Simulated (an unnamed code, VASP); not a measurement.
## TiTeS (1T-TiSTe bilayer, like faces together): VASP beside the unnamed code

One calculation is typed for both programs; each brings its own data sets. How far apart do they land? The structure shown is the start of the unnamed-code relaxation below; VASP solves that cell, so the two are compared at the walk's first step.

Calculated with the unnamed code; plane waves, with VASP 6.6.1 beside it; PBE with D4.

## Step 1: The starting structure

The cell holds 6 atoms: 2 Te, 2 Ti and 2 S. Cell: a = 3.580 Å, b = 3.580 Å, c = 50.443 Å, α = 90.0°, β = 90.0°, γ = 120.0°. Vacuum lies along c.

## Step 2: unnamed code: relaxation, PBE with D4

The unnamed code runs on its default PAW (the set named soft_2) files.

The two programs are compared at the cell with which this relaxation starts, whose forces are those of its first step.

Contents of input.yaml:

```yaml
crystal:
  lattice:
    - [3.58, 0.0, 0.0]
    - [-1.79, 3.1003709455, 0.0]
    - [0.0, 0.0, 50.4434986569]
  atoms:
    - { symbol: Te, position: [0.6666666667, 0.3333333333, 0.4034216607] }
    - { symbol: Ti, position: [0.0, 0.0, 0.4420328283] }
    - { symbol: S, position: [0.3333333333, 0.6666666667, 0.4702637597] }
    - { symbol: Te, position: [0.0, 0.0, 0.5965783393] }
    - { symbol: Ti, position: [0.3333333333, 0.6666666667, 0.5579671717] }
    - { symbol: S, position: [0.6666666667, 0.3333333333, 0.5297362403] }
  periodic: [true, true, false]
kpoints:
  mp_grid: { grid: [12, 12, 1] }
hamiltonian:
  xc: pbe
  dispersion: d4
scf:
  occupations: { method: fermi_dirac, width: 0.05 }
  convergence: { dr2_threshold: 1.0e-09 }
relax:
  f_tol: 0.004
  max_steps: 90
  cell: {}
output:
  write_potential: true
  write_density: true
  volumetric_format: npy
```

On the command line:

```
$ dft run input.yaml --threads 4 --pin off --max-ram 6144MiB --backend cpu --events-out ev --progress --plain --runs-dir out
```

Numbers of over 12 decimals in the logs are rounded to 6 here.

Output:

```text
Warning: relax.cell: scf.convergence.dr2_threshold = 1e-9 eV is looser than the 1.539228235e-10 eV advised for a relaxation that steers and ends on the stress (1e-10 eV for each atom of the cell: 6, times the square of relax.cell.stress_2d_tol = 0.05 N/m over 19.7 Å (the atoms' height at the walk's start and 5 Å past either face), 2.532e-2 GPa, over a crystal's default 0.05). What an SCF threshold leaves in a stress goes as its square root, and in the free energy as the threshold itself, and one threshold admits the most on a small cell: [figures from the program's tests cut] Set scf.convergence.dr2_threshold to 1.539228235e-10 eV or tighter. [rest of the remark cut]
Engine: dft, x86_64-unknown-linux-gnu
Pseudopotentials: kind: paw
Pseudopotential: Te, paw, valence charge 16, recommended cutoff 420 eV (normal), Te.paw
Pseudopotential: Ti, paw, valence charge 12, recommended cutoff 420 eV (normal), Ti.paw
Pseudopotential: S, paw, valence charge 6, recommended cutoff 420 eV (normal), S.paw
Functional definition: PBE
  parameter kappa = 0.804
  parameter beta = 0.066725
  exchange = pbe_x(kappa = kappa, mu = beta*pi^2/3)
  correlation = pbe_c(beta = beta)
Crystal: 6 atoms, lattice volume = 559.889 Å³
Basis set: ecut = 420 eV, 10759 PW (Γ), exchange–correlation on 48×48×720 points (8 copies of the dense FFT grid, shifted against one another)
Bands: 41, of which v1, the nominal top of the filled ones, is band 34 counted from 1 (33 counted from 0)
Symmetry: 6 space group operations
Space group: P3m1 (ITA 156), of the structure as read, at distance tolerance 8.2e-5 Å
k-points: 19 of 144 (time reversal used)
Non-local potential: Te, projectors of the file, l = 0: 2, l = 1: 2, l = 2: 2, l = 3: 2
Non-local potential: Ti, projectors of the file, l = 0: 3, l = 1: 2, l = 2: 3, l = 3: 1
Non-local potential: S, projectors of the file, l = 0: 2, l = 1: 2, l = 2: 2
PAW form: soft (Blöchl's): semilocal exchange-correlation on the pseudo side does not see the compensation charge
PAW one-centre angular grid: Te, 590 points (default); XC on 64 Gauss nodes
PAW one-centre angular grid: Ti, 590 points (default); XC on 64 Gauss nodes
PAW one-centre angular grid: S, 110 points (default); XC on 64 Gauss nodes
Initial density: superposition of atomic densities (neutral atoms: chi_scale 0, normalization atom), corrected by the library's trained network
Initial wavefunctions: pseudopotential atomic-orbital guess
Functional: x = pbe(κ = 0.804, μ = 0.219515), c = pbe(β = 0.066725)
SCF iter   1: F=—  HF=-20770.985414 eV  |F-HF|=—  |Δ(HF+E_count)|=         —  Δρ=3.05e-3  dr2=8.21e-1  ethr=1.77e-3  ⟨swp⟩=12.8  Hψ=4377  notcnv=0
preconditioner: auto → LDOS  [metal: Δε(μ)=0.049 eV  Ē_g=6.091 eV  σ=0.050 eV  W_gap=0.24  n_scr=30 (ndim 8)  ℏωp=8.9 eV  f_vac=0.724  D(μ)=2.20/eV (n_scr^D=12)  β→1.0]
SCF iter   2: F=—  HF=-20771.233872 eV  |F-HF|=—  |Δ(HF+E_count)|=   2.48e-1  Δρ=9.30e-3  dr2=4.67e0  ethr=1.21e-3  ⟨swp⟩=4.4  Hψ=1653  notcnv=0  recentre
SCF iter   3: F=—  HF=-20770.927573 eV  |F-HF|=—  |Δ(HF+E_count)|=   3.06e-1  Δρ=1.32e-3  dr2=8.31e-2  ethr=1.21e-3  ⟨swp⟩=4.3  Hψ=1433  notcnv=0  defer=4
SCF iter   4: F=—  HF=-20770.923015 eV  |F-HF|=—  |Δ(HF+E_count)|=   4.56e-3  Δρ=3.30e-4  dr2=2.01e-3  ethr=1.22e-4  ⟨swp⟩=2.4  Hψ=1264  notcnv=0
SCF iter   5: F=—  HF=-20770.923307 eV  |F-HF|=—  |Δ(HF+E_count)|=   2.92e-4  Δρ=1.20e-4  dr2=2.08e-4  ethr=2.95e-6  ⟨swp⟩=3.5  Hψ=1589  notcnv=0
SCF iter   6: F=—  HF=-20770.923351 eV  |F-HF|=—  |Δ(HF+E_count)|=   4.47e-5  Δρ=4.78e-5  dr2=1.61e-5  ethr=3.06e-7  ⟨swp⟩=2.9  Hψ=1276  notcnv=0
SCF iter   7: F=—  HF=-20770.923315 eV  |F-HF|=—  |Δ(HF+E_count)|=   3.64e-5  Δρ=1.23e-5  dr2=1.92e-6  ethr=2.36e-8  ⟨swp⟩=3.3  Hψ=1452  notcnv=0
SCF iter   8: F=—  HF=-20770.923345 eV  |F-HF|=—  |Δ(HF+E_count)|=   3.02e-5  Δρ=5.68e-6  dr2=9.57e-7  ethr=2.83e-9  ⟨swp⟩=2.9  Hψ=1338  notcnv=0
SCF iter   9: F=—  HF=-20770.923345 eV  |F-HF|=—  |Δ(HF+E_count)|=   2.50e-8  Δρ=2.05e-6  dr2=5.81e-8  ethr=1.41e-9  ⟨swp⟩=3.0  Hψ=1190  notcnv=0
SCF iter  10: F=—  HF=-20770.923345 eV  |F-HF|=—  |Δ(HF+E_count)|=   5.09e-8  Δρ=7.85e-7  dr2=3.16e-9  ethr=8.55e-11  ⟨swp⟩=3.1  Hψ=1383  notcnv=0
SCF iter  11: F=—  HF=-20770.923345 eV  |F-HF|=—  |Δ(HF+E_count)|=   2.28e-8  Δρ=3.76e-7  dr2=2.10e-9  ethr=1.47e-12  ⟨swp⟩=12.1  Hψ=5777  notcnv=0
[...]
relax step   6: F+E_penalty+E_count = -20771.33445028 eV  Δ(F+E_penalty+E_count) = -1.585e-5 eV  max|allowed force component| = 1.245e-3 eV/Å  Δτ_max = 0.0029 Å  P = +0.008 N/m  Ω = 550.115 Å³  energy of the carried Pulay correction = +2.467e-4 eV  fix = [c, alpha, beta]  reactions: c +0.000 N/m  (8 SCF iters, accepted)
Initial wavefunctions: pseudopotential atomic-orbital guess (no wavefunctions were taken with the density)
iter 1 solved again at ethr=1.70e-6 eV; its pass at ethr=3.10e-3 eV (dr2=1.16e-3 eV) is discarded
SCF iter   1: F=—  HF=-20771.334158 eV  |F-HF|=—  |Δ(HF+E_count)|=         —  Δρ=7.38e-6  dr2=1.31e-7  ethr=1.70e-6  ⟨swp⟩=5.2  Hψ=7235  notcnv=0
eigensolver tolerance schedule: the retry pair's looser diagonalisation over-reported the residual by 8833.34 of it (diagonalisation noise at an unbounded share of the residual, at the tolerance the schedule requests for it); recorded, not acted on — ethr = c·dr2/N_el stays at c = 1.0e-1
preconditioner: auto → LDOS  [metal: Δε(μ)=0.017 eV  Ē_g=6.471 eV  σ=0.050 eV  W_gap=0.09  n_scr=30 (ndim 8)  ℏωp=9.0 eV  f_vac=0.732  D(μ)=2.79/eV (n_scr^D=14)  β→1.0]
SCF iter   2: F=—  HF=-20771.334182 eV  |F-HF|=—  |Δ(HF+E_count)|=   2.32e-5  Δρ=2.63e-6  dr2=2.26e-7  ethr=1.92e-10  ⟨swp⟩=5.4  Hψ=2812  notcnv=0
SCF iter   3: F=—  HF=-20771.334182 eV  |F-HF|=—  |Δ(HF+E_count)|=   3.14e-9  Δρ=2.31e-6  dr2=2.75e-7  ethr=1.92e-10  ⟨swp⟩=2.9  Hψ=1480  notcnv=0
SCF iter   4: F=—  HF=-20771.334182 eV  |F-HF|=—  |Δ(HF+E_count)|=   2.05e-8  Δρ=6.60e-7  dr2=5.82e-9  ethr=1.92e-10  ⟨swp⟩=3.0  Hψ=1140  notcnv=0
SCF iter   5: F=—  HF=-20771.334182 eV  |F-HF|=—  |Δ(HF+E_count)|=   6.52e-9  Δρ=2.62e-7  dr2=1.38e-9  ethr=8.56e-12  ⟨swp⟩=4.1  Hψ=1953  notcnv=0
SCF iter   6: F=-20771.334182 eV  HF=-20771.334182 eV  |F-HF|=1.31e-9  |Δ(HF+E_count)|=   1.25e-9  Δρ=4.52e-8  dr2=3.71e-11  ethr=1.47e-12  ⟨swp⟩=14.5  Hψ=5673  notcnv=0
SCF 7 converged in 6 iterations: F = -20771.334182 eV  dr2 = 3.71e-11
relax step   7: F+E_penalty+E_count = -20771.33418158 eV  Δ(F+E_penalty+E_count) = +2.687e-4 eV  max|allowed force component| = 1.274e-3 eV/Å  Δτ_max = 0.0000 Å  P = +0.011 N/m  Ω = 550.115 Å³  fix = [c, alpha, beta]  reactions: c +0.000 N/m  stress off target by 1.10e-2 N/m on what of the cell is left free  SCF on the basis re-selected at this cell (its energy is not comparable with the rows above)  (6 SCF iters)
basis re-selected at this cell: Δ(F+E_penalty+E_count) = +2.687e-4 eV, ΔP = +0.003 N/m vs the last step (what re-selecting the basis moved, of the pressure what is left beyond the Pulay correction that the steps carried, after the strain that the cell walked since its last selection, with what the two solves' SCF thresholds leave and, on support functions, any second-order correction that the steps lacked; it is no m [...]
WARN: The output density's exchange-correlation potential varies sharply where the density is thin. Do not read a vacuum level from v_tot or v_xc, or from such a field of the output density. On a cell that repeats whose density bears no net charge and no dipole along the vacuum's axis use v_es (v_loc + v_h of the components); under efield.dipole_correction with no amplitude use v_es + v_field, which holds any externa [...]
SCF converged after 6 iterations
Free energy (F): -20771.334182 eV
Harris-Foulkes:  -20771.334182 eV  (|F-HF|=1.31e-9)
Internal energy: -20771.312008 eV  (E = F + TS)
E sigma→0 (E₀):  -20771.323095 eV
Entropy (-TS):   -0.022174 eV (-3.696 meV/atom)
Fermi energy:    -4.621418 eV
--- Per-component energies (eV) ---
  E_band       = -1854.009736
  E_kinetic    = 1120.853035
  E_local      = -328357.966320  (includes V_loc(G=0)·N_el)
  E_nonlocal   = -548.713979
  E_hartree    = 163835.747934
  E_xc         = -639.604665
  E_vxc        = -629.471511  (∫ρ·V_xc dr)
  E_paw        = -12619.757465  (= ΣΔE_a)
  E_vpaw       = -1110.208336  (= ΣTr[D̂ρ^β])
  E_aug_tail   = -0.000130  (compensation charges beyond the density's cutoff)
  E_ewald      = 156439.972930
  E_disp       = -1.843351  (pairwise vdW)
  E_smearing   = -0.022174  (= −TS)
  E_closure    = 0.000000  (closes the sum)
  Σ components = -20771.334182   (vs F -20771.334182, Δ=0.00e0)
--- Forces (eV/Å), atoms counted from 1 ---
  atom   1  Te     0.00000000     0.00000000    -0.00004868
  atom   2  Ti     0.00000000    -0.00000000     0.00033963
  atom   3  S      0.00000000    -0.00000000     0.00127409
  atom   4  Te     0.00000000     0.00000000    -0.00017082
  atom   5  Ti     0.00000000    -0.00000000    -0.00016572
  atom   6  S      0.00000000    -0.00000000    -0.00122769
  max |Σ_I F_I| component: 8.09e-7 eV/Å
--- 2D stress c σ (N/m, compression-positive) ---
        0.010967      -0.000000      -0.000000
       -0.000000       0.010967      -0.000000
       -0.000000      -0.000000       0.000000
  P = ½ c Tr σ = 0.0110 N/m
--- Band table (eV; the first three rows and the last of 19) ---
  k-point 0: bands = [... 30 lower, -4.3852, -4.3852, -4.3770, -4.3770, -3.7326, -3.6510, -3.6510, -3.5848, ... 3 higher]
  k-point 1: bands = [... 30 lower, -4.8158, -4.7694, -4.6049, -4.5760, -4.0265, -3.9962, -3.4786, -3.4241, ... 3 higher]
  k-point 2: bands = [... 30 lower, -5.8560, -5.8204, -4.9452, -4.9148, -4.1980, -4.1846, -3.3144, -3.2866, ... 3 higher]
  k-point 18: bands = [... 30 lower, -7.2644, -7.1611, -6.9507, -6.9501, -3.7498, -3.7492, -3.6547, -3.6448, ... 3 higher]
  the weakly bound empty levels are not read free of the cell's end (no_gap_told)
--- Relaxed structure (6 steps of the walk, 6 accepted, 1 SCFs on fresh bases) ---
  F+E_penalty+E_count = -20771.33418158 eV   max|allowed force component| = 1.274e-3 eV/Å   (the final SCF, on the basis selected at the relaxed cell)
  cell:  # Å, volume = 550.1147 Å³
    - [3.548613, 0, 0]
    - [-1.774307, 3.073189, 0]
    - [0, 0, 50.4434986569]
  atoms:
    - { symbol: Te, position: [0.666667, 0.333333, 0.408301] }
    - { symbol: Ti, position: [0, 0, 0.445976] }
    - { symbol: S, position: [0.333333, 0.666667, 0.470332] }
    - { symbol: Te, position: [0, 0, 0.591707] }
    - { symbol: Ti, position: [0.333333, 0.666667, 0.554035] }
    - { symbol: S, position: [0.666667, 0.333333, 0.529649] }
```

Run time: 70 s. Hardware: 4 threads of Intel Xeon Platinum 8488C (Sapphire Rapids), shared host; peak memory 1.1 GiB.

The column dr2 measures how far the density is from self-consistency, as an energy; F and HF (Harris–Foulkes) agree once it is small.

(Continued in part 2 of 2.)

[Lines on the potential files, build, host, timing and source positions are cut from VASP's logs without a mark.]

[Logs are printed without paths, hosts, clocks, repeated set-up lines and the standing remarks that a program may print on its own settings, such as how far it seeks lower states.]

[Hosts, paths, dates, database ids (printed as entryN), source tags and the programs' standing remarks are cut or masked in the printed files.]

[VASP runs that did not converge can be left out without a line of their own.]
